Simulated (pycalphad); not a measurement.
CALPHAD calculation (pycalphad, COST 507 light-alloy database (1999)), 1 atm. The data set is of 1999 and partly superseded. The system is extrapolated from its subsystems; higher-order compounds may be missing. Phase fractions are per mole of atoms.

### Question
Give the equilibrium state of Al-12.28Fe-3.179Cu (wt.%) at 930 K.

### Answer
liquid, fraction 0.751, with 1.5 Fe, 4.5 Cu wt.%; AL13FE4, fraction 0.249, with 39.2 Fe, no Cu wt.%.

### Question
Give the equilibrium state of Al-12.28Fe-3.179Cu (wt.%) at 530 K.

### Answer
fcc, fraction 0.684, with <0.01 Fe, 0.26 Cu wt.%; AL13FE4, fraction 0.275, with 38.9 Fe, no Cu wt.%; ALCU_THETA, fraction 0.042, with no Fe, 53.9 Cu wt.%.

Database names, with the compositions (at.%) that they take in these runs: AL13FE4: Al 76 Fe 24; ALCU_THETA: Al 67 Cu 32. An entry "none" or "no" means that the model of the phase leaves that element out.
